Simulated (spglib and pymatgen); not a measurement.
Space group Pnma (No. 62); a = 13.436 Å, b = 7.827 Å, c = 6.287 Å, α = β = γ = 90.00°

```csv
atom,site,symmetry,x,y,z
Ho,4a,-1,0.0000,0.0000,0.0000
Ho,4c,.m.,0.2338,0.2500,0.5044
Zn,4c,.m.,0.4077,0.2500,0.0882
S,8d,1,0.3319,0.0137,0.2553
S,4c,.m.,0.0903,0.7500,0.2252
S,4c,.m.,0.0693,0.2500,0.2583
```

Question: Generate every atomic position in the conventional cell.

Answer: 28 atoms, in fractional coordinates:

| atom | x | y | z |
|---|---|---|---|
| Ho | 0.0000 | 0.0000 | 0.0000 |
| Ho | 0.0000 | 0.5000 | 0.0000 |
| Ho | 0.5000 | 0.0000 | 0.5000 |
| Ho | 0.5000 | 0.5000 | 0.5000 |
| Ho | 0.2338 | 0.2500 | 0.5044 |
| Ho | 0.2662 | 0.7500 | 0.0044 |
| Ho | 0.7338 | 0.2500 | 0.9956 |
| Ho | 0.7662 | 0.7500 | 0.4956 |
| Zn | 0.0923 | 0.7500 | 0.5882 |
| Zn | 0.4077 | 0.2500 | 0.0882 |
| Zn | 0.5923 | 0.7500 | 0.9118 |
| Zn | 0.9077 | 0.2500 | 0.4118 |
| S | 0.1681 | 0.5137 | 0.7553 |
| S | 0.1681 | 0.9863 | 0.7553 |
| S | 0.3319 | 0.0137 | 0.2553 |
| S | 0.3319 | 0.4863 | 0.2553 |
| S | 0.6681 | 0.5137 | 0.7447 |
| S | 0.6681 | 0.9863 | 0.7447 |
| S | 0.8319 | 0.0137 | 0.2447 |
| S | 0.8319 | 0.4863 | 0.2447 |
| S | 0.0903 | 0.7500 | 0.2252 |
| S | 0.4097 | 0.2500 | 0.7252 |
| S | 0.5903 | 0.7500 | 0.2748 |
| S | 0.9097 | 0.2500 | 0.7748 |
| S | 0.0693 | 0.2500 | 0.2583 |
| S | 0.4307 | 0.7500 | 0.7583 |
| S | 0.5693 | 0.2500 | 0.2417 |
| S | 0.9307 | 0.7500 | 0.7417 |

The structure is the DFT-relaxed one (GGA, GGA+U or r2SCAN) of Materials Project entry mp-1193207. By spglib and pymatgen, symprec 0.01 Å.
